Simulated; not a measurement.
Molecule: C2H2 (charge 0, singlet). SMILES: [C]=C
Geometry: optimised at B3LYP-D3(BJ)/def2-TZVP.

Quantity: vertical triplet-singlet gap (E(triplet) - E(singlet); each state is the SCF solution reached for its spin; the UHF <S^2> is 2.30 for the triplet (pure: 2.00); for the triplet T1 is 0.051; for the singlet the Hartree-Fock reference is unstable and T1 is 0.017), in kcal/mol. Correlated levels leave the core frozen unless marked. UHF or UKS for open shells. Spin-orbit coupling is left out. No relativistic terms. Basis-set limits of correlation are two-point, X^-3; Hartree-Fock from the larger set.

```json
[
 {"level": "HF/def2-TZVPPD", "program": "unnamed code", "vertical triplet-singlet gap (kcal/mol)": "22.3", "minus last row": "-25.3"},
 {"level": "PBE/def2-TZVPD", "program": "unnamed code", "vertical triplet-singlet gap (kcal/mol)": "44.1", "minus last row": "-3.5"},
 {"level": "BHLYP/def2-TZVPD", "program": "unnamed code", "vertical triplet-singlet gap (kcal/mol)": "46.0", "minus last row": "-1.6"},
 {"level": "MP2/def2-SVPD", "program": "unnamed code", "vertical triplet-singlet gap (kcal/mol)": "45.8", "minus last row": "-1.8"},
 {"level": "MP2/CBS(def2-TZVPPD,def2-QZVPPD)", "program": "unnamed code", "vertical triplet-singlet gap (kcal/mol)": "52.6", "minus last row": "5.0"},
 {"level": "RI-MP2/CBS(aug-cc-pVTZ,aug-cc-pVQZ)", "program": "unnamed code", "vertical triplet-singlet gap (kcal/mol)": "52.8", "minus last row": "5.2"},
 {"level": "RI-MP2/CBS(def2-TZVPPD,def2-QZVPPD)", "program": "unnamed code", "vertical triplet-singlet gap (kcal/mol)": "52.6", "minus last row": "5.0"},
 {"level": "CCSD/def2-SVPD", "program": "unnamed code", "vertical triplet-singlet gap (kcal/mol)": "41.5", "minus last row": "-6.1"},
 {"level": "CCSD/aug-cc-pVTZ", "program": "unnamed code", "vertical triplet-singlet gap (kcal/mol)": "45.5", "minus last row": "-2.1"},
 {"level": "CCSD(T)/CBS(def2-TZVPPD,def2-QZVPPD)", "program": "unnamed code", "vertical triplet-singlet gap (kcal/mol)": "47.6", "minus last row": "0.0"}
]
```
